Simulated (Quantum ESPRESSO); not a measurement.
## What a tighter setting buys: K_POINTS, Zn2Sn3O8 (C2/m, 13 atoms in the cell)

Cell: a = 5.9376 Å, b = 5.9376 Å, c = 5.4610 Å, α = 99.22°, β = 99.22°, γ = 63.14°.

Method: PBEsol, GBRV 1.5 ultrasoft (PBESOL) pseudopotentials (plane waves; Quantum ESPRESSO).

Base settings: ecutwfc = 50 Ry; ecutrho = 250 Ry; occupations = fixed; potentials = {Zn: zn_pbesol_v1.uspp.F.UPF, Sn: sn_pbesol_v1.4.uspp.F.UPF, O: o_pbesol_v1.2.uspp.F.UPF}; K_POINTS = automatic 5 5 5 0 0 0; nbnd = 67; conv_thr = 1e-11 Ry.

Misses are taken against the tightest run, automatic 6 6 6 0 0 0, which need not be fully converged itself. The energy is the free energy per atom.

The count of work is k-points × plane waves × bands × iterations; it is no time, and leaves out set-up, grids and terms that scale otherwise. Core times come from one kind of shared machine and are given to one figure; runs under 30 s give none.

The starting cell comes from a database of computed structures (which also holds hypothetical and non-ambient phases and stackings), without a prior relaxation at this level. In the base run, with a pressure of about -7 GPa the cell is away from its equilibrium volume at this level.

The runs (K_POINTS): automatic 1 1 1 0 0 0 | automatic 2 2 2 0 0 0 | automatic 3 3 3 0 0 0 | automatic 4 4 4 0 0 0 | automatic 5 5 5 0 0 0 | automatic 6 6 6 0 0 0.

### Question
Which is the coarsest setting among those run that, with all tighter ones, holds the energy within 10 meV/atom of the reference, and what does it save?

### Answer
automatic 2 2 2 0 0 0, off by 6.3 meV/atom; it needs 0.088 of the reference's count of work and about 0.1 of the reference's time.

### Question
Which is the coarsest setting among those run that, with all tighter ones, holds the energy within 1 meV/atom of the reference, and what does it save?

### Answer
automatic 3 3 3 0 0 0, off by 0.51 meV/atom; it needs 0.15 of the reference's count of work and about 0.2 of the reference's time.

### Question
For at most 0.2 times the reference's count of work, which run misses the energy least?

### Answer
automatic 3 3 3 0 0 0, with a miss of 0.51 meV/atom at a count of 0.15.

### Question
What does the step from automatic 2 2 2 0 0 0 to automatic 4 4 4 0 0 0 buy?

### Answer
It takes the miss in the energy from 6.3 to 0.08 meV/atom, for 4.0 times the count of work and roughly 3 times the time.

```csv
K_POINTS,energy less reference (meV/atom),largest difference in the force on any atom (eV/Å),count of work / reference,core time / reference (rough)
automatic 1 1 1 0 0 0,168.43,0.389,0.019,0.07
automatic 2 2 2 0 0 0,6.27,0.027,0.088,0.1
automatic 3 3 3 0 0 0,0.51,0.004,0.15,0.2
automatic 4 4 4 0 0 0,0.08,0.001,0.35,0.4
automatic 5 5 5 0 0 0,0.04,0.000,0.57,0.7
automatic 6 6 6 0 0 0,0.00,0.000,1.0,1
```
